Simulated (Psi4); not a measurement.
H12CoO6 (SMILES [OH2]->[Co+2](<-[OH2])(<-[OH2])(<-[OH2])(<-[OH2])<-[OH2]), charge +2, quartet, at a GFN2-xTB geometry (such geometries of metal compounds can be far from the true shape); PBE0/3-21G in Psi4.

Here is a job for Psi4.
```
memory 2 GB

molecule mol {
2 4
  Co   -0.000000   -0.000000    0.000000
  O     1.381708   -0.752082   -1.490264
  H     2.301520   -0.476187   -1.582088
  H     1.339571   -1.669605   -1.786116
  O    -1.396512    0.825672    1.436540
  H    -1.177147    0.862229    2.375527
  H    -2.356699    0.750469    1.381853
  O    -1.395062    0.403330   -1.608340
  H    -1.178462    0.174838   -2.520496
  H    -1.988708    1.162615   -1.649279
  O    -0.835558   -1.995697    0.121109
  H    -0.966825   -2.492620    0.937467
  H    -1.528020   -2.280245   -0.487727
  O     0.919908    1.958561   -0.115918
  H     0.602597    2.687666    0.430774
  H     1.281210    2.354211   -0.918119
  O     1.325516   -0.439785    1.656872
  H     1.729501   -1.298487    1.830166
  H     1.941461    0.225117    1.988037
}

set basis 3-21g
set reference uks

energy('pbe0')
print_variables()
```

It wrote (shortened):

```
   => Loading Basis Set <=

    Name: 3-21G
    Role: ORBITAL
    Keyword: BASIS

         ---------------------------------------------------------
                                   SCF
               by Justin Turney, Rob Parrish, Andy Simmonett
                          and Daniel G. A. Smith
                              UKS Reference
         ---------------------------------------------------------

  ==> Geometry <==

    Molecular point group: c1
    Full point group: C1

    Geometry (in Angstrom), charge = 2, multiplicity = 4:

       Center              X                  Y                   Z               Mass
    ------------   -----------------  -----------------  -----------------  -----------------
         CO           0.000000006035     0.000000089745     0.000000101815    58.933194290000
         O            1.381708006035    -0.752081910255    -1.490263898185    15.994914619570
         H            2.301520006035    -0.476186910255    -1.582087898185     1.007825032230
         H            1.339571006035    -1.669604910255    -1.786115898185     1.007825032230
         O           -1.396511993965     0.825672089745     1.436540101815    15.994914619570
         H           -1.177146993965     0.862229089745     2.375527101815     1.007825032230
         H           -2.356698993965     0.750469089745     1.381853101815     1.007825032230
         O           -1.395061993965     0.403330089745    -1.608339898185    15.994914619570
         H           -1.178461993965     0.174838089745    -2.520495898185     1.007825032230
         H           -1.988707993965     1.162615089745    -1.649278898185     1.007825032230
         O           -0.835557993965    -1.995696910255     0.121109101815    15.994914619570
         H           -0.966824993965    -2.492619910255     0.937467101815     1.007825032230
         H           -1.528019993965    -2.280244910255    -0.487726898185     1.007825032230
         O            0.919908006035     1.958561089745    -0.115917898185    15.994914619570
         H            0.602597006035     2.687666089745     0.430774101815     1.007825032230
         H            1.281210006035     2.354211089745    -0.918118898185     1.007825032230
         O            1.325516006035    -0.439784910255     1.656872101815    15.994914619570
         H            1.729501006035    -1.298486910255     1.830166101815     1.007825032230
[...]
      Ntotal   =   84.9999750232 ; deviation = -2.498e-05

   @Spin Contamination Metric:   7.715296914E-04
   @S^2 Expected:                3.750000000E+00
   @S^2 Observed:                3.750771530E+00
   @S   Expected:                1.500000000E+00
   @S   Observed:                1.500000000E+00

    Orbital Energies [Eh]
    ---------------------

    Alpha Occupied:

[...]
    Alpha Virtual:

[...]
    Beta Occupied:

[...]
    Beta Virtual:

[...]
    Final Occupation by Irrep:
              A
    DOCC [    41 ]
    SOCC [     3 ]
    NA   [    44 ]
    NB   [    41 ]

  @DF-UKS Final Energy: -1831.00836401249489

   => Energetics <=

    Nuclear Repulsion Energy =            664.5369866615836827
    One-Electron Energy =               -3834.6211028634052127
    Two-Electron Energy =                1425.3782968068055652
    DFT Exchange-Correlation Energy =     -86.3025446174790289
    Empirical Dispersion Energy =           0.0000000000000000
    VV10 Nonlocal Energy =                  0.0000000000000000
    Total Energy =                      -1831.0083640124948943

  UHF NO Occupations:
  HONO-2 :   42  A 1.0000000
  HONO-1 :   43  A 1.0000000
  HONO-0 :   44  A 1.0000000
  LUNO+0 :   45  A 0.0001220
  LUNO+1 :   46  A 0.0000948
  LUNO+2 :   47  A 0.0000512
  LUNO+3 :   48  A 0.0000456

Computation Completed

Properties will be evaluated at   0.000000,   0.000000,   0.000000 [a0]

Properties computed using the SCF density matrix

 Multipole Moments:

 ------------------------------------------------------------------------------------
     Multipole            Electronic (a.u.)      Nuclear  (a.u.)        Total (a.u.)
 ------------------------------------------------------------------------------------

 L = 1.  Multiply by 2.5417464519 to convert [e a0] to [Debye]
 Dipole X            :         -0.0012170           -0.0000009           -0.0012179
 Dipole Y            :         -0.0008344            0.0000015           -0.0008329
 Dipole Z            :          0.0010018           -0.0000003            0.0010016
 Magnitude           :                                                    0.0017833

 ------------------------------------------------------------------------------------

  Variable Map:
  ----------------------------------------------------------------------------
[...]
  Array Variable Map:
  ----------------------------------------------------------------------------
[...]
[...]
```
